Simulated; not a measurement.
Job for the program: R-CCSD(T)/aug-cc-pVDZ on AsH3 (SMILES [AsH3]) with ghost functions, monomers drawn apart or pushed together. The run froze 14 orbitals, filled d shells among them.

Input for the program:
```yaml
crystal:
  periodic: [false, false, false]
  atoms:
    - {symbol: As, position_ang: [-0.02392984, -0.11654926, 0.02465880]}
    - {symbol: H, position_ang: [-0.03194475, 1.40128088, 0.02419695]}
    - {symbol: H, position_ang: [-0.13699291, -0.20692804, -1.49649197]}
    - {symbol: H, position_ang: [1.49145075, -0.20073349, 0.00587807]}
basis:
  gaussian:
    orbitals: aug-cc-pVDZ
    ghost_atoms:
      - {symbol: N, position_ang: [-0.48467048, -0.63268830, 5.82009407]}
      - {symbol: C, position_ang: [0.47992791, 0.28204876, 6.06660404]}
      - {symbol: O, position_ang: [1.10080485, 0.88471529, 5.21641858]}
      - {symbol: H, position_ang: [-0.72617163, -0.84799110, 4.86316801]}
      - {symbol: H, position_ang: [-0.96318676, -1.09669975, 6.57138574]}
      - {symbol: H, position_ang: [0.65717063, 0.43546773, 7.14653577]}
magnetization: {spin_polarized: false}
correlation: {method: ccsd_t, electrons: outside_noble_gas}
scf: {lower_state_search: off}
```

### Question
Predict the final total energy.

### Answer
-2236.0640 hartree (reference determinant -2235.9005, T1 diagnostic 0.012).

### Question
How many basis functions does it have, and what does it roughly cost on one machine?

### Answer
159 functions; about 20 core-seconds (a rough figure).
